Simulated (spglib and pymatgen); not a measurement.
This cell was written in a non-standard basis with a shifted origin.

```yaml
crystal:
  lattice:
    - [5.74967, 0.00000, 5.74967]
    - [5.74967, 0.00000, -5.74967]
    - [5.74967, 5.74967, 11.49934]
  atoms:
    - { symbol: Mg, position: [0.45699, 0.92159, 0.16993] }
    - { symbol: Mg, position: [0.20699, 0.17159, 0.66993] }
    - { symbol: Se, position: [0.55564, 0.30186, 0.93047] }
    - { symbol: Se, position: [0.07672, 0.30186, 0.93047] }
    - { symbol: Se, position: [0.06618, 0.31240, 0.43047] }
    - { symbol: Se, position: [0.59780, 0.78078, 0.40939] }
    - { symbol: Se, position: [0.10834, 0.79132, 0.90939] }
    - { symbol: Se, position: [0.58726, 0.79132, 0.90939] }
    - { symbol: Se, position: [0.59780, 0.30186, 0.40939] }
    - { symbol: Se, position: [0.06618, 0.79132, 0.43047] }
    - { symbol: Tm, position: [0.33199, 0.04659, 0.91993] }
    - { symbol: Tm, position: [0.33199, 0.54659, 0.41993] }
    - { symbol: Tm, position: [0.33199, 0.54659, 0.91993] }
    - { symbol: Tm, position: [0.83199, 0.54659, 0.41993] }
```

Q: Determine the space group and list the independent atoms.

A: Cubic, point group m-3m, Pearson symbol cF56, spinel structure; the primitive cell holds 14 atoms. Sites, in one of the equivalent choices of origin:

Space group Fd-3m, origin choice 1 (No. 227); a = b = c = 11.4993 Å, α = β = γ = 90.00°

| atom | site | symmetry | x | y | z |
|---|---|---|---|---|---|
| Tm | 16d | .-3m | 0.6250 | 0.6250 | 0.6250 |
| Mg | 8a | -43m | 0.0000 | 0.0000 | 0.0000 |
| Se | 32e | .3m | 0.3803 | 0.3803 | 0.3803 |

Coordinates from mp-15802 of the Materials Project (computed, not measured). Worked out with spglib and pymatgen to 0.01 Å.
